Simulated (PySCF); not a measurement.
H2AlClS (SMILES [SH][AlH][Cl]), singlet, at a GFN2-xTB geometry (such geometries of metal compounds can be far from the true shape). Base run: M062X/6-31G*, TDA (PySCF).

The PySCF input:
```python
from pyscf import gto, scf, dft, tdscf

mol = gto.M(
    atom='''
Al    0.37111688    0.14486589   -0.59100646
Cl   -1.62603071    0.43413809   -0.72507522
H     1.27259354    0.41975340   -1.78782243
S     1.33582702   -0.56577827    1.24415762
H     0.17217670   -0.63090526    1.89066309
''',
    basis='6-31g*',
    verbose=4,
)

mf = dft.RKS(mol)
mf.xc = 'm062x'
mf.kernel()
td = mf.TDA()
td.nstates = 5
td.kernel()
td.analyze()
```

Each row names what was changed in the base input (with any setting that the change needs).

```csv
change,first excitation (eV),oscillator strength of the first,second (eV),core-seconds (rough)
base,6.07,0.058,6.19,40
functional = pbe0,5.88,0.069,6.18,10
conv_tol = 1e-3,6.07,0.058,6.19,40
functional = lc_wpbe,6.63,0.061,6.69,40
response = full linear response,6.00,0.055,6.17,100
functional = bhandhlyp,6.31,0.065,6.57,20
functional = wb97x,6.46,0.059,6.58,50
functional = camb3lyp,6.13,0.063,6.34,30
functional = b3lyp,5.74,0.067,6.05,10
nstates = 10,6.07,0.058,6.19,60
```

An iterative solver can miss low states, so a row lists the states that it found.
